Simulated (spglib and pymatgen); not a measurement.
**TiPt$_{8}$: a form to analyse**

```yaml
crystal:
  lattice:
    - [-4.17997, 4.17997, 1.95616]
    - [4.17997, -4.17997, 1.95616]
    - [4.17997, 4.17997, -1.95616]
  atoms:
    - { symbol: Ti, position: [0.00000, 0.00000, 0.00000] }
    - { symbol: Pt, position: [0.33815, 0.33815, 0.67630] }
    - { symbol: Pt, position: [0.66185, 0.66185, 0.32370] }
    - { symbol: Pt, position: [0.33815, 0.66185, 0.00000] }
    - { symbol: Pt, position: [0.66185, 0.33815, 0.00000] }
    - { symbol: Pt, position: [0.00000, 0.67072, 0.67072] }
    - { symbol: Pt, position: [0.00000, 0.32928, 0.32928] }
    - { symbol: Pt, position: [0.67072, 0.00000, 0.67072] }
    - { symbol: Pt, position: [0.32928, 0.00000, 0.32928] }
```

### Question
Compute the reciprocal basis b1, b2, b3 (a_i·b_j = 2π δ_ij).

### Answer
rows in 1/Å:
```
0.0000  0.7516  1.6060
0.7516  0.0000  1.6060
0.7516  0.7516  0.0000
```

Zone volume 1.814 Å⁻³.

### Question
How many irreducible k-points remain of a Γ-centred 12×12×12 mesh, with time reversal?

### Answer
163 of 1728.

Structure: Materials Project mp-30852, relaxed with DFT. Worked out with spglib and pymatgen to 0.01 Å.
